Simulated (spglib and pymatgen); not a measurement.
Pr5Si4: a form to analyse

An unreduced description of a crystal follows.

```xyz
36
Lattice="-14.4718 -4.9791 1.2813 17.1315 -2.3915 0.1169 -2.4981 8.9101 6.4094" Properties=species:S:1:pos:R:3 pbc="T T T"
Pr   -10.1373     3.4568     6.9837
Pr    -3.2692    -2.2109     2.9537
Pr     6.7434     5.0625     6.2437
Pr    -3.5135     4.7199     4.1732
Pr     0.0707    -0.0094     3.3246
Pr     4.1117     0.3826     4.3547
Pr     5.2479    -3.7876     1.0962
Pr     7.9898     0.6645     3.3447
Pr   -14.6489    -0.9633     3.8914
Pr    -9.1665    -2.9149     2.6987
Pr    -6.8888     5.5041     5.6097
Pr     1.4534     2.4615     5.4761
Pr     2.9399    -0.6951     0.4892
Pr    -3.5455     7.7726     6.1653
Pr    -6.7622    -0.2358     3.7536
Pr    -4.4233     1.9532     6.2138
Pr    10.2340    -0.5585     0.8721
Pr    -3.4616     1.6259     2.2461
Pr    -1.1631     4.5089     6.8335
Pr   -10.7136    -0.3354     4.7582
Si     6.1160     2.7374     4.4199
Si    -6.1135    -2.9448     1.8453
Si    -1.6312     2.1894     4.7975
Si    -5.1785    -0.8267     1.0657
Si     4.5013     2.8647     6.2489
Si   -15.5008     1.6758     5.8176
Si     5.6526    -1.0022     2.1932
Si     1.1133     5.5956     5.0436
Si    -7.4296     2.3752     5.6218
Si     2.2939     2.0084     2.4062
Si    -0.2856    -2.8495     2.4468
Si    -2.5799    -0.0588     4.9177
Si   -13.8651    -3.5343     2.0129
Si     7.7812    -2.1916     2.0410
Si    -1.7482    -4.0356     0.8903
Si    -6.0396     2.8705     3.6747
```

Question: Reduce this cell to its standard setting and name the space group.

Answer: Tetragonal, point group 422, Pearson symbol tP36; the primitive cell holds 36 atoms. Sites, in one of the equivalent choices of origin:

Space group P4₁2₁2 (No. 92); a = 7.9596 Å, b = 7.9596 Å, c = 15.3580 Å, α = 90.00°, β = 90.00°, γ = 90.00°

```json
[
 {"atom": "Pr", "site": "4a", "symmetry": "..2", "x": "0.1908", "y": "0.1908", "z": "0.5000"},
 {"atom": "Pr", "site": "8b", "symmetry": "1", "x": "0.4896", "y": "0.1217", "z": "0.0517"},
 {"atom": "Pr", "site": "8b", "symmetry": "1", "x": "0.0195", "y": "0.1273", "z": "0.1247"},
 {"atom": "Si", "site": "8b", "symmetry": "1", "x": "0.3024", "y": "0.3312", "z": "0.2024"},
 {"atom": "Si", "site": "8b", "symmetry": "1", "x": "0.0780", "y": "0.2889", "z": "0.3087"}
]
```

The structure is the DFT-relaxed one (GGA, GGA+U or r2SCAN) of Materials Project entry mp-542465. (spglib and pymatgen; tolerance 0.01 Å.)
